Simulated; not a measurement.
# Is HfCuPt in the AlB2 type a stable metal?, part 2 of 3

Question: is the lattice of HfCuPt in the AlB2 type stable, and if so, what are its coupling constant and resistivity?

DFT PBE, scalar-relativistic, plane waves, PAW; PAW set soft_1.

So far. Step 2 (Rough relaxation): The largest force is now zero by symmetry and the largest stress component 0.038 GPa. Step 3 (Relaxation): The largest force is now zero by symmetry and the largest stress component 0.010 GPa. The relaxed cell has a = 4.414, c = 2.907 Å (conventional setting).

The structure was built from a prototype and need not be the compound's stable phase.

### 4. Relaxing tightly for phonons

No force is left; the cell is relaxed once more with another smearing and tight thresholds.

Input file input.yaml:

```yaml
crystal:
  lattice:
    - [4.4144071217, 0.0, 0.0]
    - [-2.2072035608, 3.8229887101, 0.0]
    - [0.0, 0.0, 2.906825253]
  atoms:
    - { symbol: Hf, position: [0.0, 0.0, 0.0] }
    - { symbol: Cu, position: [0.3333333333, 0.6666666667, 0.5] }
    - { symbol: Pt, position: [0.6666666667, 0.3333333333, 0.5] }
kpoints:
  mp_grid: { grid: [9, 9, 10] }
hamiltonian:
  xc: pbe
  pseudopotentials: { kind: paw, paw: { folder: soft_1 } }
scf:
  occupations: { method: methfessel_paxton, width: 0.2 }
output:
  forces: true
  stress: true
  eigenvalues: true
relax:
  adjacent_minimum: "off"
  f_tol: 0.001
  max_steps: 60
  cell: { stress_tol: 0.01 }
```

Command:

```
$ dft run input.yaml --threads 4 --pin off --max-ram 12288MiB --backend cpu --events-out ev --progress --plain --runs-dir out
```

Numbers of over 12 decimals in the logs are rounded to 6 here.

The program printed:

```text
[the first part of the log is left out]
  E_vxc        = -616.184187  (∫ρ·V_xc dr)
  E_paw        = -18995.499494  (= ΣΔE_a)
  E_vpaw       = -1117.718514  (= ΣTr[D̂ρ^β])
  E_aug_tail   = 0.002035  (compensation charges beyond the density's cutoff)
  E_ewald      = -10981.128003
  E_smearing   = -0.000564  (= −TS)
  E_closure    = 0.000000  (closes the sum)
  Σ components = -34873.885098   (vs F -34873.885098, Δ=0.00e0)
[...]
--- Stress (GPa, compression-positive) ---
        0.001384      -0.000000       0.000000
       -0.000000       0.001384       0.000000
        0.000000       0.000000      -0.008345
  P = ⅓ Tr σ = -0.0019 GPa (-0.019 kbar)
--- Band table (eV; the first three rows and the last of 72) ---
[...]
--- Relaxed structure (3 steps of the walk, 2 accepted, 1 SCFs on fresh bases) ---
[...]
cell:  # Å, volume = 49.0477 Å³
    - [4.414577, -2.8868735166396476e-11, 0]
    - [-2.207288, 3.823136, 0]
    - [0, 0, 2.906094]
  atoms:
    - { symbol: Hf, position: [0, 0, 0] }
    - { symbol: Cu, position: [0.333333, 0.666667, 0.5] }
    - { symbol: Pt, position: [0.666667, 0.333333, 0.5] }
```

Elapsed: 16 s, on 4 threads of Arm Neoverse V2, shared host; peak memory 0.44 GiB.

Little changed from the start: no atom moved by 0.005 Å and no cell edge by 0.1 %.

This step gave:

| Item | Value |
| --- | --- |
| pressure | -0.001859 GPa |

The largest force is now zero by symmetry and the largest stress component 0.0083 GPa, small enough for phonons.

### 5. Phonons by linear response: q 2×2×2, k 4×4×6

Couplings are defined for a stable lattice alone, so phonons come first.

Input file input.yaml:

```yaml
crystal:
  lattice:
    - [4.4145766856, 0.0, 0.0]
    - [-2.2072883428, 3.8231355567, 0.0]
    - [0.0, 0.0, 2.9060944384]
  atoms:
    - { symbol: Hf, position: [0.0, 0.0, 0.0] }
    - { symbol: Cu, position: [0.3333333333, 0.6666666667, 0.5] }
    - { symbol: Pt, position: [0.6666666667, 0.3333333333, 0.5] }
kpoints:
  mp_grid: { grid: [4, 4, 6] }
hamiltonian:
  xc: pbe
  pseudopotentials: { kind: paw, paw: { folder: soft_1 } }
scf:
  occupations: { method: methfessel_paxton, width: 0.2 }
output:
  eigenvalues: true
phonons:
  method: dfpt
  qmesh: [2, 2, 2]
  temperatures: { t_max: 1000, t_step: 50 }
  qpath:
    path:
      - [[0.0, 0.0, 0.0], [0.5, 0.0, 0.0], [0.33333333, 0.33333333, 0.0], [0.0, 0.0, 0.0], [0.0, 0.0, 0.5], [0.5, 0.0, 0.5], [0.33333333, 0.33333333, 0.5], [0.0, 0.0, 0.5]]
      - [[0.5, 0.0, 0.5], [0.5, 0.0, 0.0]]
      - [[0.33333333, 0.33333333, 0.5], [0.33333333, 0.33333333, 0.0]]
    npoints: 10
```

The program printed:

```text
[...]
Crystal: 3 atoms, lattice volume = 49.048 Å³
Basis set: ecut = 420 eV, 987 PW (Γ), exchange–correlation on 60×60×40 points (8 copies of the dense FFT grid, shifted against one another)
Bands: 38, of which v1, the nominal top of the filled ones, is band 32 counted from 1 (31 counted from 0)
Symmetry: 12 space group operations
k-points: 16 of 96 (time reversal used)
[...]
SCF iter   1: F=—  HF=-34889.504852 eV  |F-HF|=—  |Δ(HF+E_count)|=         —  Δρ=5.12e-1  dr2=1.66e2  ethr=3.10e-3  ⟨swp⟩=4.8  Hψ=1918  notcnv=0
[...]
SCF iter  17: F=-34873.885231 eV  HF=-34873.885231 eV  |F-HF|=7.28e-12  |Δ(HF+E_count)|=  1.46e-11  S|Δr|=    0.00e0  Δρ=2.83e-8  dr2=3.78e-13  ethr=1.00e-12  ⟨swp⟩=5.4  Hψ=2640  notcnv=0
SCF 1 converged in 17 iterations: F = -34873.885231 eV  dr2 = 3.78e-13
[...]
phonons: the bands overlap, so this run is a metal and interpolates without the dipole-dipole term. If the crystal is really an insulator or semiconductor, its LO-TO splitting is missing
NSCF: frozen V_eff on 16 k-points
[...]
DFPT response loops at q = (0, 0, 0) (fractional): preconditioner auto → Kerker (q_TF=auto, 2.845 Å⁻¹) (partly filled bands, converged f_vac=0.000); β = 1.00, the filter's whole step (`scf.mixing.beta` (0.50) is not read by the response loops under this deck's `scf.mixing.preconditioner`; to damp them name `kerker` or `kerker_dos`, under which they read `scf.mixing.beta`, and type it under 1.00, their step now; both keys bind the ground state too); Broyden in place of MSR1
[...]
SCF converged after 17 iterations
Stability not checked: this state was not tested for a lower state beside it, because cold or Methfessel-Paxton smearing, or corrected tetrahedra, fill the levels in a way that the test cannot read (fill_not_monotonic; see scf.lower_state_search)
Free energy (F): -34873.885231 eV
[...]
Internal energy: -34873.889111 eV  (E = F + TS)
E sigma→0 (E₀):  -34873.886201 eV
Entropy (-TS):   0.003880 eV (1.293 meV/atom)
Fermi energy:    19.449973 eV
Step filling:    the computed levels leave a gap of 0.0302 eV = 0.2 smearing widths at the electron count; against every level under it full and every level over it empty, smearing changes F+E_penalty+E_count by +1.619 meV and its σ→0 estimate by +0.649 meV
[...]
--- Band table (eV; the first three rows and the last of 16) ---
  k-point 0: bands = [... 28 lower, 17.4302, 17.4302, 18.6949, 18.8173, 18.8173, 24.1582, 24.1582, 24.2577, ... 2 higher]
  k-point 1: bands = [... 28 lower, 17.1794, 17.1794, 19.6673, 19.8523, 19.8523, 23.0278, 23.0278, 24.3684, ... 2 higher]
  k-point 2: bands = [... 28 lower, 16.9223, 17.4763, 20.8343, 21.4015, 21.4015, 22.2500, 22.2500, 24.6302, ... 2 higher]
  k-point 15: bands = [... 28 lower, 17.8464, 18.4267, 19.2921, 19.6504, 19.9752, 20.7192, 23.0932, 24.7143, ... 2 higher]
--- Phonons (Γ-DFPT): 6 representative perturbations + reference (Σ response iterations 22) ---
  ASR residual: 6.381e-5 → 0.000e0 eV/Å²; symmetrization residual: 1.162e-5 eV/Å²
  ASR residual per site (eV/Å²): 6.38e-5 2.01e-5 6.93e-6
  Γ frequencies (cm⁻¹): 0.00 0.00 0.00 50.04 111.60 119.84 119.84 218.65 218.65
--- Phonons (arbitrary-q DFPT): 4 irreducible q on the 2×2×2 mesh ---
  q = [0.0000, 0.0000, 0.0000] (star 1, of the zone-centre solve; hermiticity 2.26e-6, symmetrization 1.38e-11): -0.00 0.00 0.00 50.04 111.60 119.84 119.84 218.65 218.65
  q = [0.0000, 0.0000, -0.5000] (star 1, 6 solved perturbations in 132 linear systems a pass and spin channel, the states on 28 of 96 k-point pairs; hermiticity 5.29e-7, symmetrization 2.64e-9): 49.05 49.05 69.30 69.30 97.23 135.44 199.68 205.12 205.12
  q = [0.0000, -0.5000, 0.0000] (star 3, 9 solved perturbations on 28 of 96 k-point pairs; hermiticity 2.39e-6, symmetrization 1.54e-13): 46.91 69.98 70.78 91.23 101.23 103.45 125.04 210.24 226.26
[...]
sum rule: each row above includes the acoustic sum rule's correction from the zone centre's row sums; it moved no ω² by more than (0.31 cm⁻¹)²
  mesh force constants: q→R imaginary residual 1.03e-17; ASR residual 6.381e-5 → 0.000e0 eV/Å²; symmetrization residual 1.243e-14 eV/Å²
  interpolated dispersion: 93 rows × 9 modes
  density of states and harmonic sums: on the 16×16×22 q-mesh, interpolated from the force constants of a 2×2×2 supercell (no non-analytic term)
  largest difference from the sums on the solved wave vectors: F 1.35e-1 eV, S 1.82e-4 and C_V 4.76e-5 eV/K
  zero-point energy: 0.066289 eV/cell   skipped modes (ω ≤ 0): 75, of them read as no rigid motion or as one in doubt: 72 (1.987e-1 modes/cell left out, lowest -50.81 cm⁻¹)   left out of the sums: 2.21e-2 of the cell's modes: C_V's classical limit lies that fraction below 3 k_B per atom; for a crystal, a wire or a layer, F and S can be off by more, and a phonons.interpolated_qmesh denser along its periods is the remedy for the sampling
```

Wall time 43 s (4 threads); peak memory 0.52 GiB.

Reading the cycles: dr2 is the Hartree energy of the density residual (eV), the measure of convergence; HF is the Harris–Foulkes estimate of the energy, which meets the free energy F at convergence.

Numbers from this step:

```
share of imaginary modes in the plain interpolation between solved wavevectors : 0.0214
highest frequency, solved or plainly interpolated                              : 228 cm⁻¹
```

Solved on the 2×2×2 mesh alone; all other wavevectors are interpolated. The phonon branches at the labelled points (cm⁻¹):

| point | branch 1 | branch 2 | branch 3 | branch 4 | branch 5 | branch 6 | branch 7 | branch 8 | branch 9 |
| --- | --- | --- | --- | --- | --- | --- | --- | --- | --- |
| Γ | 0 | 0 | 0 | 50 | 112 | 120 | 120 | 219 | 219 |
| halfway | 32 | 44 | 60 | 83 | 109 | 109 | 113 | 215 | 223 |
| M | 47 | 70 | 71 | 91 | 101 | 103 | 125 | 210 | 226 |
| halfway | 49 | 72 | 74 | 88 | 99 | 100 | 132 | 209 | 227 |
| K | 51 | 73 | 81 | 89 | 94 | 95 | 138 | 207 | 228 |
| halfway | 36 | 49 | 62 | 91 | 106 | 108 | 113 | 214 | 224 |
| Γ | 0 | 0 | 0 | 50 | 112 | 120 | 120 | 219 | 219 |
| halfway | 23 | 23 | 92 | 100 | 102 | 102 | 151 | 212 | 212 |
| A | 49 | 49 | 69 | 69 | 97 | 135 | 200 | 205 | 205 |
| halfway | -16 | 62 | 67 | 93 | 102 | 135 | 190 | 210 | 214 |
| L | -51 | 66 | 73 | 106 | 115 | 134 | 182 | 212 | 222 |
| halfway | -42 | 60 | 68 | 112 | 117 | 133 | 182 | 208 | 226 |
| H | -21 | 41 | 69 | 116 | 120 | 132 | 183 | 204 | 228 |
| halfway | -21 | 60 | 68 | 98 | 105 | 135 | 188 | 209 | 217 |
| A | 49 | 49 | 69 | 69 | 97 | 135 | 200 | 205 | 205 |
| jump to L | -51 | 66 | 73 | 106 | 115 | 134 | 182 | 212 | 222 |
| halfway | 49 | 66 | 84 | 94 | 112 | 120 | 144 | 210 | 224 |
| M | 47 | 70 | 71 | 91 | 101 | 103 | 125 | 210 | 226 |
| jump to H | -21 | 41 | 69 | 116 | 120 | 132 | 183 | 204 | 228 |
| halfway | 55 | 64 | 70 | 106 | 108 | 130 | 142 | 205 | 228 |
| K | 51 | 73 | 81 | 89 | 94 | 95 | 138 | 207 | 228 |

The phonon branches as a text plot (rows in cm⁻¹):

```
    222 |******************          *********    ***************
    211 |   ***********    *************** ***************  *****
    199 |                       ***       *    ***        **
    187 |                      *   ************
    176 |                     *                   *       *
    164 |                                          *       *
    152 |                    *                      *       *
    141 |        **         *    ***          ****   *        ***
    129 |     ***  **          **   **********    **  ********
    118 |*****       *******  *       *******     *****   ***
    106 |*******    ******  **     ******   ***   **  ****  ****
     94 |   **********      ******* *         ****  ** ***   ****
     83 |       ***   *    ** **   *           *   *****       **
     71 |  * ********     **    ******************* *************
     60 | ****      ****           *    *   ****  **  **    ****
     48 |** **********  ***     ***      * *    **   *  *****   *
     36 |  **        ***      **          *    *    *      *
     25 | **          ***    *     *
     13 |*              * ***                 *           *
      1 |*               *
    -10 |
    -22 |                                 **       *
    -33 |                           *    *  **
    -45 |                            ****         *
         Γ    M   K      Γ       A     L  H     A|L     M|H     K
```

Lowest modes at the softest wavevector of the mesh. The modes at q = (0.000, 0.500, 0.500) (shares of kinetic energy by element, %) (negative means imaginary):

| mode | frequency (cm⁻¹) | Hf % | Cu % | Pt % |
| --- | --- | --- | --- | --- |
| 1 | -50.8 | 80 | 16 | 4 |
| 2 | 65.6 | 0 | 18 | 82 |
| 3 | 72.8 | 100 | 0 | 0 |
| 4 | 106.5 | 9 | 73 | 18 |
| 5 | 114.6 | 1 | 7 | 92 |
| 6 | 134.1 | 11 | 10 | 78 |

Displacements in mode 1 (-50.8 cm⁻¹), the largest set to 1, in the home cell:
```
Hf1 0.00 1.00 0.00
Cu2 0.00 0.00 0.75
Pt3 0.00 0.00 0.20
```

Displacements in mode 4 (106.5 cm⁻¹), the largest set to 1, in the home cell:
```
Hf1  0.00  0.21  0.00
Cu2  0.00  0.00 -1.00
Pt3  0.00  0.00  0.28
```

Among the solved wavevectors the lowest mode, translations apart, is -50.8 cm⁻¹, imaginary.

(Part 2 of 3 ends here.)

[Logs are printed without paths, hosts, clocks, repeated set-up lines and the standing remarks that a program may print on its own settings, such as how far it seeks lower states.]

[Hosts, paths, dates, database ids (printed as entryN), source tags and the programs' standing remarks are cut or masked in the printed files.]
